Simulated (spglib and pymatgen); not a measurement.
Si$_{3}$Ru$_{4}$ in Pnma

Space group Pnma (No. 62); a = 5.184 Å, b = 4.013 Å, c = 17.134 Å, α = β = γ = 90.00°

| atom | site | symmetry | x | y | z |
|---|---|---|---|---|---|
| Si | 4c | .m. | 0.0052 | 0.2500 | 0.6035 |
| Si | 4c | .m. | 0.1509 | 0.2500 | 0.0337 |
| Si | 4c | .m. | 0.3762 | 0.2500 | 0.3103 |
| Ru | 4c | .m. | 0.1540 | 0.7500 | 0.2641 |
| Ru | 4c | .m. | 0.0090 | 0.2500 | 0.8933 |
| Ru | 4c | .m. | 0.1734 | 0.2500 | 0.4704 |
| Ru | 4c | .m. | 0.3412 | 0.2500 | 0.1641 |

Question: How many optical modes are there at Γ, of which symmetry, and which show in IR and Raman spectra?

Answer: Point group mmm, 28 atoms in the primitive cell, 84 modes. Γ = 14Ag + 7B1g + 14B2g + 7B3g + 7Au + 14B1u + 7B2u + 14B3u. Acoustic: B1u + B2u + B3u. IR active: 13B1u + 6B2u + 13B3u. Raman active: 14Ag + 7B1g + 14B2g + 7B3g. Silent: 7Au. (Labels as in phonopy's character tables, standard setting.)

Structure: Materials Project mp-510412, relaxed with DFT. By spglib and pymatgen, symprec 0.01 Å.
